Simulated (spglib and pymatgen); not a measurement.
## Rb₂CuSbCl₆ in Fm-3m

Space group Fm-3m (No. 225); a = b = c = 10.414 Å, α = β = γ = 90.00°

| atom | site | symmetry | x | y | z |
|---|---|---|---|---|---|
| Rb | 8c | -43m | 0.2500 | 0.2500 | 0.2500 |
| Cu | 4b | m-3m | 0.5000 | 0.5000 | 0.5000 |
| Sb | 4a | m-3m | 0.0000 | 0.0000 | 0.0000 |
| Cl | 24e | 4m.m | 0.0000 | 0.0000 | 0.2576 |

**Question.** Do the factor-group analysis of the Γ-point phonons.

**Answer.** Point group m-3m, 10 atoms in the primitive cell, 30 modes. Γ = A1g + Eg + T1g + 2T2g + 5T1u + T2u. Acoustic: T1u. IR active: 4T1u. Raman active: A1g + Eg + 2T2g. Silent: T1g + T2u. (Labels as in phonopy's character tables, standard setting.)

Structure: Materials Project mp-1110686, relaxed with DFT. By spglib and pymatgen, symprec 0.01 Å.
